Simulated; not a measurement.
Unnamed-code run on a (001) slab of Nb (cut from a parent of space group no. 229; 6 atoms in the cell): self-consistent single point.

Method of the run: PBEsol, PAW files made with PBE (plane waves; the unnamed code).

```yaml
crystal:
  lattice:
    - [3.31763, 0.00000, 0.00000]
    - [0.00000, 3.31763, 0.00000]
    - [0.00000, 0.00000, 22.29410]
  atoms:
    - { symbol: Nb, position: [0.99518, 0.01272, 0.38865] }
    - { symbol: Nb, position: [0.49682, 0.50013, 0.31415] }
    - { symbol: Nb, position: [0.00118, 0.99315, 0.53926] }
    - { symbol: Nb, position: [0.49359, 0.49835, 0.46071] }
    - { symbol: Nb, position: [0.01881, 0.99442, 0.68397] }
    - { symbol: Nb, position: [0.49442, 0.50123, 0.61324] }
```

Reference input (self-consistent single point, DFT, PBEsol, plane waves, PAW files made with PBE): basis.ecutwfc = 420 eV; kpoints.mp_grid.grid = 8 8 1; hamiltonian.xc = pbesol; hamiltonian.pseudopotentials = {kind: paw} (an earlier, softer set of the program's PAW files); scf.occupations.method = cold; scf.occupations.width = 0.272 eV. This run's input differs from it in these lines:

Input for the unnamed code:
```diff
@@ -16,3 +16,3 @@
 kpoints:
-  mp_grid: { grid: [8, 8, 1] }
+  mp_grid: { grid: [16, 16, 1] }
 hamiltonian:
```

The program printed (abridged):

```
SCF iter   1: F=—  HF=-26977.088582 eV  |F-HF|=—  |Δ(HF+E_count)|=         —  Δρ=6.96e-2  dr2=9.63e1  ethr=3.10e-3  ⟨swp⟩=7.7  Hψ=28761  notcnv=0
all-band conjugate gradients solve this SCF's bands
preconditioner: auto → LDOS
SCF iter   2: F=—  HF=-27007.090784 eV  |F-HF|=—  |Δ(HF+E_count)|=    3.00e1  S|Δr|=    0.00e0  Δρ=1.80e-1  dr2=1.64e3  ethr=3.10e-3  ⟨swp⟩=11.7  Hψ=50360  notcnv=0  defer=100  recentre
   [... lines left out ...]
SCF iter  12: F=—  HF=-26968.952443 eV  |F-HF|=—  |Δ(HF+E_count)|=   9.57e-5  S|Δr|=    0.00e0  Δρ=9.33e-6  dr2=1.95e-6  ethr=1.24e-8  ⟨swp⟩=2.4  Hψ=9134  notcnv=0  defer=25
SCF iter  13: F=—  HF=-26968.952443 eV  |F-HF|=—  |Δ(HF+E_count)|=   1.75e-8  S|Δr|=    0.00e0  Δρ=2.74e-6  dr2=1.49e-7  ethr=2.50e-9  ⟨swp⟩=1.9  Hψ=7308  notcnv=0  defer=24
SCF iter  14: F=-26968.952443 eV  HF=-26968.952443 eV  |F-HF|=2.55e-9  |Δ(HF+E_count)|=   4.72e-9  S|Δr|=    0.00e0  Δρ=9.23e-7  dr2=4.06e-9  ethr=1.28e-10  ⟨swp⟩=19.0  Hψ=34071  notcnv=0
SCF 1 converged in 14 iterations: F = -26968.952443 eV  dr2 = 4.06e-9
Stability not checked (fill_not_monotonic)
Free energy (F): -26968.952443 eV
Internal energy: -26968.984020 eV  (E = F + TS)
E sigma→0 (E₀):  -26968.962968 eV
Entropy (-TS):   0.031577 eV (5.263 meV/atom)
Fermi energy:    5.928147 eV
--- Forces (eV/Å), atoms counted from 1 ---
  atom   1  Nb    -0.02220154    -0.28017107    -1.02225594
  atom   2  Nb     0.00342942     0.09219433     1.61497864
  atom   3  Nb    -0.25299593     0.14656213     0.22034835
  atom   4  Nb     0.08400571     0.16804930    -0.06495847
  atom   5  Nb    -0.11928437     0.06136791    -1.27550598
  atom   6  Nb     0.30704988    -0.18800208     0.52736181
--- Stress (GPa, compression-positive) ---
       -6.162433       0.018602       0.020756
        0.018602      -6.149752       0.046808
        0.020756       0.046808      -5.095667
  P = ⅓ Tr σ = -5.8026 GPa (-58.026 kbar)
  The stress holds the Pulay correction. Without it, at fixed plane waves, as pw.x and ABINIT print it: P = -5.8080 GPa
```

The run converged in 14 iterations. Against the reference run the free energy stays essentially unchanged (within 1 meV/atom) and the largest force goes from 1.601 to 1.618 eV/Å.

The starting cell comes from a database of computed structures (which also holds hypothetical and non-ambient phases and stackings), without a prior relaxation at this level. The slab is cut from that crystal, and its faces are unrelaxed. Its atoms were displaced at random. Spin polarisation is off. Forces in this geometry exceed 1 eV/Å.

Cost on one core of a shared machine: roughly 5 min.
